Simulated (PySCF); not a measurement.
Gas-phase reaction: C2F5 = CF + CF4

Energies from PySCF, thermal terms from the rigid-rotor harmonic-oscillator model, ideal gas at 1 bar. † marks an energy on the PBE0/def2-TZVP geometry and frequencies; other levels use their own. Open shells (unrestricted): C2F5 (multiplicity 2), CF (multiplicity 2); the rest are closed-shell singlets. Spin-orbit splitting is ignored; it lowers the true energy and changes the entropy of CF. C2F5: computed as isolated molecules; such fragments, hydroxides, amides, oligomers or adducts are transient or little studied in the gas.

PBE0/def2-QZVP† gives ΔH°(298 K) = 232 kJ.

Problem. What do PBE0/def2-TZVP, ωB97X-V/def2-TZVP†, ωB97M-V/def2-TZVP† give?

Solution. PBE0/def2-TZVP: 233 kJ; ωB97X-V/def2-TZVP†: 218 kJ; ωB97M-V/def2-TZVP†: 211 kJ. For scale, ΔH°(298 K) is 232 kJ at this level, 211 kJ at ωB97M-V/def2-TZVP†, and runs from 156 to 293 kJ over the 18 levels computed.
